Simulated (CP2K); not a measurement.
CP2K 2026.2, DFT, PBE, Gaussian and plane waves, DZVP-MOLOPT bases, GTH-PBE potentials: fcc Al, atoms displaced (Al48), 48 atoms. Basis and mesh were picked for this test and aren't claimed converged.

- cell: 8.10, 8.10, 12.15 Å; 90, 90, 90°
- distance to the nearest atom: 2.75 to 2.85 Å
- task: scf
- basis: Al=DZVP-MOLOPT-SR-GTH-q3
- GLOBAL/RUN_TYPE: ENERGY_FORCE
- GLOBAL/PRINT_LEVEL: LOW
- QS/METHOD: GPW
- QS/EPS_DEFAULT: 1e-12
- MGRID/CUTOFF: 280 Ry
- MGRID/REL_CUTOFF: 50 Ry
- SCF/SCF_GUESS: ATOMIC
- SCF/EPS_SCF: 1e-06
- SCF/MAX_SCF: 150
- SCF/DIAGONALIZATION/ALGORITHM: STANDARD
- SCF/ADDED_MOS: 17
- SCF/SMEAR/METHOD: FERMI_DIRAC
- SCF/SMEAR/ELECTRONIC_TEMPERATURE: [K] 1000
- GLOBAL/PREFERRED_DIAG_LIBRARY: ELPA (default)
- MGRID/NGRIDS: 4 (default)
- basis functions: 624

Hardware: AMD EPYC (Zen 5), 96 cores on 1 socket, no SMT, 12 L3 cache groups; 94 cores' worth of CPU time may be used.

Times are wall-clock medians of two to five runs, from launch to exit, with nothing else on the machine. Unless noted, each process is bound to its own block of adjacent cores. Build: conda-forge: MPICH, OpenMP, OpenBLAS, FFTW, ScaLAPACK, ELPA, COSMA, DBCSR on BLAS. Other compilers and libraries give other times. Scratch files lie in a memory file system.

All on 24 ranks. Base settings, kept where nothing else is said: SCF/MIXING/METHOD = BROYDEN_MIXING, SCF/MIXING/ALPHA = 0.15, SCF/MIXING/NBUFFER = 8, SCF/MIXING/BETA = 0.5 (default), SCF/MIXING/NMIXING = 2 (default), SCF/MIXING/NSKIP = 0 (default). The settings tried:
- SCF/MIXING/METHOD = KERKER_MIXING
- SCF/MIXING/NSKIP = 2
- SCF/MIXING/ALPHA = 0.2
- the base settings
- SCF/MIXING/BETA = 1.5
- SCF/MIXING/NBUFFER = 4
- SCF/MIXING/NMIXING = 1
- SCF/MIXING/ALPHA = 0.8
- SCF/MIXING/NBUFFER = 14
- SCF/MIXING/METHOD = PULAY_MIXING
- SCF/MIXING/NBUFFER = 2
- SCF/MIXING/METHOD = MULTISECANT_MIXING
- SCF/MIXING/ALPHA = 0.3

### Question
Name the extremes: fewest SCF steps, shortest time, and any that don't converge.

### Answer
Fewest SCF steps, with those close behind: SCF/MIXING/ALPHA = 0.3 (14); SCF/MIXING/ALPHA = 0.2 (15). Shortest time: SCF/MIXING/ALPHA = 0.3, 3.1 s; level within 8 % or the scatter of repeats: SCF/MIXING/ALPHA = 0.2; SCF/MIXING/ALPHA = 0.8. No count from: SCF/MIXING/METHOD = MULTISECANT_MIXING (unfinished when stopped at the time that we allowed, 81 s, after 40 SCF steps). All the others converged.

```
setting                            SCF steps  wall time
---------------------------------  ---------  ---------
SCF/MIXING/ALPHA = 0.3                    14      3.1 s
SCF/MIXING/ALPHA = 0.2                    15      3.2 s
SCF/MIXING/ALPHA = 0.8                    16      3.3 s
SCF/MIXING/BETA = 1.5                     17      3.4 s
SCF/MIXING/NMIXING = 1                    17      3.4 s
the base settings                         17      3.4 s
SCF/MIXING/NBUFFER = 14                   17      3.5 s
SCF/MIXING/NBUFFER = 4                    18      3.5 s
SCF/MIXING/NSKIP = 2                      18      3.5 s
SCF/MIXING/METHOD = PULAY_MIXING          21      3.9 s
SCF/MIXING/NBUFFER = 2                    23      4.1 s
SCF/MIXING/METHOD = KERKER_MIXING         52      7.7 s
```
